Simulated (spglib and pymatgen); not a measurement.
Y2V2O7: a form to analyse

An unreduced description of a crystal follows.

```cif
data_O14V4Y4
_chemical_formula_sum 'O14 V4 Y4'
_space_group_name_H-M_alt 'P 1'
_space_group_IT_number 1
_cell_length_a 12.25612
_cell_length_b 12.25612
_cell_length_c 10.00708
_cell_angle_alpha 114.095
_cell_angle_beta 35.264
_cell_angle_gamma 146.443
loop_
_space_group_symop_operation_xyz
  'x, y, z'
loop_
_atom_site_label
_atom_site_type_symbol
_atom_site_fract_x
_atom_site_fract_y
_atom_site_fract_z
_atom_site_occupancy
O1 O 0.51197 0.95866 0.79182 1
O2 O 0.33205 0.36870 0.67676 1
O3 O 0.60193 0.54862 0.24684 1
O4 O 0.69189 0.54862 0.90688 1
O5 O 0.01197 0.95866 0.24684 1
O6 O 0.51197 0.95866 0.49684 1
O7 O 0.19189 0.54862 0.65688 1
O8 O 0.01197 0.95866 0.83680 1
O9 O 0.92201 0.36870 0.08680 1
O10 O 0.01197 0.95866 0.54182 1
O11 O 0.83205 0.36870 0.42676 1
O12 O 0.10193 0.54862 0.49684 1
O13 O 0.51197 0.95866 0.08680 1
O14 O 0.42201 0.36870 0.83680 1
V1 V 0.76197 0.45866 0.66682 1
V2 V 0.26197 0.95866 0.66682 1
V3 V 0.76197 0.95866 0.16682 1
V4 V 0.26197 0.45866 0.66682 1
Y1 Y 0.76197 0.45866 0.16682 1
Y2 Y 0.76197 0.95866 0.66682 1
Y3 Y 0.26197 0.45866 0.16682 1
Y4 Y 0.26197 0.95866 0.16682 1
```

Reduce this cell to its standard setting and name the space group.

Cubic, point group m-3m, Pearson symbol cF88; the primitive cell holds 22 atoms. Sites, in one of the equivalent choices of origin:

Space group Fd-3m, origin choice 1 (No. 227); a = b = c = 10.007 Å, α = β = γ = 90.00°

```tsv
atom	site	symmetry	x	y	z
Y	16c	.-3m	0.1250	0.1250	0.1250
V	16d	.-3m	0.6250	0.6250	0.6250
O	48f	2.mm	0.0000	0.0000	0.2950
O	8a	-43m	0.0000	0.0000	0.0000
```

Coordinates from mp-642787 of the Materials Project (computed, not measured). By spglib and pymatgen, symprec 0.01 Å.
